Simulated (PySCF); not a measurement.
Gas-phase reaction: GaNH2 + H2O ⇌ GaOH + NH3

Energies from PySCF, thermal terms from the rigid-rotor harmonic-oscillator model, ideal gas at 1 bar. † marks an energy on the PBE0/def2-TZVP geometry and frequencies; other levels use their own. 6-31G* has spherical d functions here. All species are closed-shell singlets. B3LYP is the form with VWN-RPA correlation. Ga: all electrons, no relativistic terms. GaNH2, GaOH: computed as isolated molecules; such fragments, hydroxides, amides, oligomers or adducts are transient or little studied in the gas. The harmonic model lacks anharmonicity and excited electronic states, which grow with temperature; levels with a mode under 35 cm⁻¹ are left out.

```json
[
 {"level": "B3LYP/def2-TZVP†", "ΔE electronic, kJ": "-60", "ΔH°(298 K), kJ": "-58", "ΔS°(298 K), J/K": "0", "ΔG°(1200 K), kJ": "-54"},
 {"level": "HF/6-31G*", "ΔE electronic, kJ": "-64", "ΔH°(298 K), kJ": "-61", "ΔS°(298 K), J/K": "0", "ΔG°(1200 K), kJ": "-58"},
 {"level": "HF/def2-TZVP†", "ΔE electronic, kJ": "-58", "ΔH°(298 K), kJ": "-55", "ΔS°(298 K), J/K": "0", "ΔG°(1200 K), kJ": "-52"},
 {"level": "PBE0/def2-QZVP†", "ΔE electronic, kJ": "-52", "ΔH°(298 K), kJ": "-50", "ΔS°(298 K), J/K": "0", "ΔG°(1200 K), kJ": "-47"},
 {"level": "LDA/def2-TZVP†", "ΔE electronic, kJ": "-54", "ΔH°(298 K), kJ": "-52", "ΔS°(298 K), J/K": "0", "ΔG°(1200 K), kJ": "-49"},
 {"level": "ωB97M-V/def2-TZVP†", "ΔE electronic, kJ": "-57", "ΔH°(298 K), kJ": "-55", "ΔS°(298 K), J/K": "0", "ΔG°(1200 K), kJ": "-52"}
]
```
ΔH° is lowest at HF/6-31G* and highest at PBE0/def2-QZVP†. No reference value is set beside these.
